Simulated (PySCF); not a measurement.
PySCF job for Al(AsH2)(F)(OMe) (CH₅AlAsFO), SMILES C[O][Al]([F])[AsH2], TDA-B3LYP/def2-SVPD. The structure is a stationary point at B3LYP-D3(BJ)/def2-SVP. The structure was generated by enumeration; whether it is a known compound was not checked. The values are those of a single conformer.

```python
import numpy as np
from pyscf import gto, scf, dft, tdscf

mol = gto.M(
    atom='''
    Al   -0.18165307    0.56955355   -0.38606640
    As    0.54965126   -0.80074414    1.46447038
    H    -0.58030203   -1.79337205    1.18103302
    H    -0.31116156    0.01537507    2.43186983
    F    -0.26997038    2.22976896   -0.23152356
    O    -0.51234375   -0.14130267   -1.87892368
    C    -0.89258582    0.18008895   -3.18670821
    H    -0.13597866   -0.18031826   -3.90633846
    H    -1.85073817   -0.30766901   -3.44050401
    H    -1.01482297    1.26831179   -3.33936866
    ''',
    basis='def2-SVPD',
    charge=0,
    spin=0,
    max_memory=1600,
    verbose=4,
)
mf = dft.RKS(mol, xc='b3lyp').density_fit(auxbasis='def2-universal-jkfit')
mf.grids.level = 3
mf.conv_tol = 1e-9
mf.max_cycle = 100
mf.kernel()
mf.grids = dft.Grids(mol).set(level=1).build(with_non0tab=True)  # coarser grid for the response kernel
td = tdscf.TDA(mf)
td.singlet = True
td.nstates = 10
td.conv_tol = 1e-4
td.positive_eig_threshold = 1e-6
td.kernel(x0=td.get_init_guess(mf, 15))
td.analyze()
tt = tdscf.TDA(mf)
tt.singlet = False
tt.nstates = 4
tt.conv_tol = 1e-4
tt.positive_eig_threshold = 1e-6
tt.kernel(x0=tt.get_init_guess(mf, 9))
tt.analyze(verbose=3)
```

Log of the run:

```
PySCF version 2.14.0

[INPUT] verbose = 4
[INPUT] num. atoms = 10
[INPUT] num. electrons = 74
[INPUT] charge = 0
[INPUT] spin (= nelec alpha-beta = 2S) = 0
[INPUT] symmetry False subgroup None
[INPUT] Mole.unit = angstrom
[INPUT] Symbol           X                Y                Z      unit          X                Y                Z       unit  Magmom
[INPUT]  1 Al    -0.181653070000   0.569553550000  -0.386066400000 AA   -0.343274551986   1.076300222774  -0.729559761897 Bohr   0.0
[INPUT]  2 As     0.549651260000  -0.800744140000   1.464470380000 AA    1.038690345422  -1.513187120450   2.767447935738 Bohr   0.0
[INPUT]  3 H     -0.580302030000  -1.793372050000   1.181033020000 AA   -1.096611906229  -3.388982013950   2.231828951868 Bohr   0.0
[INPUT]  4 H     -0.311161560000   0.015375070000   2.431869830000 AA   -0.588010128892   0.029054671446   4.595567949293 Bohr   0.0
[INPUT]  5 F     -0.269970380000   2.229768960000  -0.231523560000 AA   -0.510170079945   4.213652655456  -0.437516119784 Bohr   0.0
[INPUT]  6 O     -0.512343750000  -0.141302670000  -1.878923680000 AA   -0.968189369133  -0.267023346970  -3.550651164160 Bohr   0.0
[INPUT]  7 C     -0.892585820000   0.180088950000  -3.186708210000 AA   -1.686742742470   0.340318793560  -6.022005755803 Bohr   0.0
[INPUT]  8 H     -0.135978660000  -0.180318260000  -3.906338460000 AA   -0.256962426185  -0.340752126658  -7.381909839255 Bohr   0.0
[INPUT]  9 H     -1.850738170000  -0.307669010000  -3.440504010000 AA   -3.497388269579  -0.581410165916  -6.501610309368 Bohr   0.0
[INPUT] 10 H     -1.014822970000   1.268311790000  -3.339368660000 AA   -1.917737478218   2.396761923657  -6.310492196356 Bohr   0.0

nuclear repulsion = 390.406069048696
number of shells = 70
number of NR pGTOs = 268
number of NR cGTOs = 168
basis = def2-SVPD
ecp = {}


[settings echo left out]
init E= -2693.5272681331
  HOMO = -0.298736144955288  LUMO = -0.0874896206849662  gap/eV = 5.74831
cycle= 1 E= -2694.02734558438  delta_E= -0.5  |g|= 0.932  |ddm|= 4.01
  HOMO = -0.14366584276483  LUMO = -0.0280475146664529  gap/eV = 3.14613
cycle= 2 E= -2693.53861704101  delta_E= 0.489  |g|= 1.84  |ddm|= 3.21
  HOMO = -0.265935442043614  LUMO = -0.0403709790749502  gap/eV = 6.13792
cycle= 3 E= -2694.18413785111  delta_E= -0.646  |g|= 0.136  |ddm|= 2.15
  HOMO = -0.277108312737079  LUMO = -0.0405754695190774  gap/eV = 6.43639
cycle= 4 E= -2694.18629063693  delta_E= -0.00215  |g|= 0.0987  |ddm|= 0.237
  HOMO = -0.277377965623229  LUMO = -0.0412296719249285  gap/eV = 6.42592
cycle= 5 E= -2694.18796197941  delta_E= -0.00167  |g|= 0.0197  |ddm|= 0.0918
  HOMO = -0.275794294186822  LUMO = -0.0411052355324233  gap/eV = 6.38621
cycle= 6 E= -2694.18802367243  delta_E= -6.17e-05  |g|= 0.00316  |ddm|= 0.0281
  HOMO = -0.27606101889442  LUMO = -0.0409667910922153  gap/eV = 6.39724
cycle= 7 E= -2694.18802681613  delta_E= -3.14e-06  |g|= 0.00127  |ddm|= 0.00856
  HOMO = -0.275930739958096  LUMO = -0.0409758313916049  gap/eV = 6.39345
cycle= 8 E= -2694.18802723973  delta_E= -4.24e-07  |g|= 0.000212  |ddm|= 0.0023
  HOMO = -0.275950992666984  LUMO = -0.0409868885437459  gap/eV = 6.39370
cycle= 9 E= -2694.1880272468  delta_E= -7.07e-09  |g|= 3.94e-05  |ddm|= 0.000454
  HOMO = -0.275945571193827  LUMO = -0.0409836682404321  gap/eV = 6.39364
cycle= 10 E= -2694.18802724717  delta_E= -3.72e-10  |g|= 1.07e-05  |ddm|= 8.71e-05
  HOMO = -0.275948065663828  LUMO = -0.0409844220806694  gap/eV = 6.39369
Extra cycle  E= -2694.18802724716  delta_E= 1.41e-11  |g|= 1.55e-05  |ddm|= 4.11e-05
converged SCF energy = -2694.18802724716
tot grids = 41704
Overwritten attributes  positive_eig_threshold  of <class 'pyscf.tdscf.rks.TDA'>


******** <class 'pyscf.tdscf.rks.TDA'> for <class 'pyscf.df.df_jk.DFRKS'> ********
nstates = 10 singlet
deg_eia_thresh = 1.000e-03
wfnsym = None
conv_tol = 0.0001
eigh lindep = 1e-12
eigh level_shift = 0
eigh max_cycle = 100


Excitation energies (eV)
[5.6658286  6.0747784  6.25816627 6.27426036 6.40270192 6.59568018
 6.85431335 6.94281964 7.02038632 7.27696931]

** Singlet excitation energies and oscillator strengths **
Excited State   1:      5.66583 eV    218.83 nm  f=0.1162
      37 -> 38        0.61460
      37 -> 39        0.33032
Excited State   2:      6.07478 eV    204.10 nm  f=0.0211
      36 -> 38        0.57618
      37 -> 38       -0.14219
      37 -> 39        0.35801
Excited State   3:      6.25817 eV    198.12 nm  f=0.0083
      35 -> 38       -0.42465
      37 -> 40       -0.54187
Excited State   4:      6.27426 eV    197.61 nm  f=0.0089
      35 -> 38        0.51290
      36 -> 39       -0.14586
      37 -> 39       -0.11942
      37 -> 40       -0.41842
Excited State   5:      6.40270 eV    193.64 nm  f=0.1985
      34 -> 41       -0.10695
      35 -> 38        0.12033
      35 -> 39        0.13934
      36 -> 38       -0.37026
      37 -> 38       -0.25033
      37 -> 39        0.44618
      37 -> 40       -0.11044
      37 -> 41        0.12580
Excited State   6:      6.59568 eV    187.98 nm  f=0.0173
      35 -> 39       -0.67244
      37 -> 39        0.10835
Excited State   7:      6.85431 eV    180.88 nm  f=0.0404
      34 -> 38        0.22829
      35 -> 38        0.14704
      36 -> 39        0.61472
Excited State   8:      6.94282 eV    178.58 nm  f=0.0174
      34 -> 38       -0.44669
      36 -> 39        0.13278
      37 -> 41       -0.50121
Excited State   9:      7.02039 eV    176.61 nm  f=0.1370
      34 -> 38        0.44003
      34 -> 39       -0.30383
      36 -> 39       -0.18329
      37 -> 41       -0.37022
      37 -> 42       -0.10993
Excited State  10:      7.27697 eV    170.38 nm  f=0.0121
      36 -> 40        0.68222

** Transition electric dipole moments (AU) **
state          X           Y           Z        Dip. S.      Osc.
  1         0.4932     -0.4855      0.5985      0.8371      0.1162
  2        -0.1967      0.1564     -0.2801      0.1416      0.0211
  3         0.0372     -0.1981     -0.1152      0.0539      0.0083
  4         0.1701     -0.1255      0.1137      0.0576      0.0089
  5        -0.8211      0.4629     -0.6139      1.2653      0.1985
  6        -0.2694      0.0863     -0.1638      0.1069      0.0173
  7         0.0390      0.1835      0.4530      0.2404      0.0404
  8         0.0601     -0.1144      0.2923      0.1021      0.0174
  9         0.2184      0.3337     -0.7983      0.7963      0.1370
 10        -0.0289      0.0373     -0.2559      0.0677      0.0121

** Transition velocity dipole moments (imaginary part, AU) **
state          X           Y           Z        Dip. S.      Osc.
  1         0.1015     -0.0788      0.1039      0.0273      0.0874
  2         0.0007      0.0113     -0.0344      0.0013      0.0039
  3         0.0141     -0.0265     -0.0019      0.0009      0.0026
  4         0.0168      0.0062      0.0379      0.0018      0.0051
  5        -0.0637      0.0693     -0.1041      0.0197      0.0558
  6        -0.0122      0.0118     -0.0373      0.0017      0.0046
  7         0.0488      0.0187      0.0863      0.0102      0.0269
  8         0.0166     -0.0571      0.1085      0.0153      0.0400
  9         0.0621      0.0581     -0.1626      0.0337      0.0870
 10        -0.0159      0.0167     -0.0442      0.0025      0.0062

** Transition magnetic dipole moments (imaginary part, AU) **
state          X           Y           Z
  1        -0.1051     -0.1864     -0.0746
  2         0.0144      0.2901     -0.0340
  3        -0.3374     -0.1271      0.2090
  4        -0.1345     -0.2285      0.1613
  5         0.1132      0.3797      0.2710
  6         0.0936     -0.0537      0.2521
  7         0.0572      0.0129      0.0792
  8        -0.0607     -0.2606     -0.1002
  9         0.0744     -0.3795     -0.3198
 10         0.0403     -0.1800      0.0059


******** <class 'pyscf.tdscf.rks.TDA'> for <class 'pyscf.df.df_jk.DFRKS'> ********
nstates = 4 triplet
deg_eia_thresh = 1.000e-03
wfnsym = None
conv_tol = 0.0001
eigh lindep = 1e-12
eigh level_shift = 0
eigh max_cycle = 100


Excitation energies (eV)
[4.9117084  5.37904584 5.6317319  5.88795933]

** Triplet excitation energies and oscillator strengths **
Excited State   1:      4.91171 eV    252.43 nm  f=0.0000
Excited State   2:      5.37905 eV    230.49 nm  f=0.0000
Excited State   3:      5.63173 eV    220.15 nm  f=0.0000
Excited State   4:      5.88796 eV    210.57 nm  f=0.0000
```

The calculation finished and met its thresholds.
